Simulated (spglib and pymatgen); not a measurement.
```
Cs2RbSmCl6
1.0
    0.00000     5.84582     5.84582
    5.84582     0.00000     5.84582
    5.84582     5.84582     0.00000
Cs Rb Sm Cl
2 1 1 6
Direct
  0.75000   0.75000   0.75000
  0.25000   0.25000   0.25000
  0.50000   0.50000   0.50000
  0.00000   0.00000   0.00000
  0.76900   0.23100   0.23100
  0.23100   0.76900   0.76900
  0.23100   0.76900   0.23100
  0.76900   0.23100   0.76900
  0.23100   0.23100   0.76900
  0.76900   0.76900   0.23100
```

Problem. Give the reciprocal lattice vectors (with 2π) and the volume of the Brillouin zone.

Solution. rows in 1/Å:
```
-0.5374   0.5374   0.5374
 0.5374  -0.5374   0.5374
 0.5374   0.5374  -0.5374
```

Zone volume 0.6208 Å⁻³.

Problem. How many irreducible k-points remain of a Γ-centred 4×4×4 mesh, with time reversal?

Solution. 8 of 64.

Structure: Materials Project mp-1112118, relaxed with DFT. Worked out with spglib and pymatgen to 0.01 Å.
